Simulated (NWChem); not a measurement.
System: C2H6MgO; SMILES [O](C)[Mg][CH3]

```xyz
10

Mg    -0.0054    -0.6281    -0.0010
C      0.0053    -2.7117     0.0006
H     -0.1034    -3.1238    -1.0168
H     -0.8180    -3.1254     0.6071
H      0.9456    -3.1144     0.4139
O     -0.0103     1.1514     0.0004
C      0.0081     2.5216     0.0001
H      0.5630     2.9360     0.8671
H      0.4899     2.9366    -0.9090
H     -1.0115     2.9569     0.0425
```
Atoms are numbered in this order, from 1.

Results from NWChem. Medium grid unless said otherwise, to which SCAN and Minnesota functionals are sensitive. Structure relaxed at the PBE0/def2-SVP level. B3LYP is NWChem's, with the RPA form of VWN correlation.

Task: Order these by “highest occupied level (eV)”, lowest first: B3LYP/def2-TZVP; M06-L/def2-TZVP; LC-wPBE (HJS exchange hole, range parameter 0.4 per bohr)/def2-TZVP.

Result: LC-wPBE (HJS exchange hole, range parameter 0.4 per bohr)/def2-TZVP (-9.80), B3LYP/def2-TZVP (-6.74), M06-L/def2-TZVP (-5.66)
